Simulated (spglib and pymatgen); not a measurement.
```cif
data_In3Lu3Pd3
_chemical_formula_sum 'Lu3 In3 Pd3'
_space_group_name_H-M_alt 'P-62m'
_space_group_IT_number 189
_space_group_name_Hall 'P -6 -2'
_cell_length_a 7.62259
_cell_length_b 7.62259
_cell_length_c 3.70943
_cell_angle_alpha 90.000
_cell_angle_beta 90.000
_cell_angle_gamma 120.000
loop_
_atom_site_label
_atom_site_type_symbol
_atom_site_symmetry_multiplicity
_atom_site_Wyckoff_symbol
_atom_site_fract_x
_atom_site_fract_y
_atom_site_fract_z
_atom_site_occupancy
Lu1 Lu 3 g 0.59400 0.59400 0.50000 1
In1 In 3 f 0.26368 0.26368 0.00000 1
Pd1 Pd 2 c 0.33333 0.66667 0.00000 1
Pd2 Pd 1 b 0.00000 0.00000 0.50000 1
```

Question: How many optical modes are there at Γ, of which symmetry, and which show in IR and Raman spectra?

Answer: Point group -6m2, 9 atoms in the primitive cell, 27 modes. Γ = 2A1' + 2A2' + 7E' + A1'' + 4A2'' + 2E''. Acoustic: E' + A2''. IR active: 6E' + 3A2''. Raman active: 2A1' + 6E' + 2E''. Silent: 2A2' + A1''. (Labels as in phonopy's character tables, standard setting.)

Structure: Materials Project mp-1079085, relaxed with DFT. (spglib and pymatgen; tolerance 0.01 Å.)
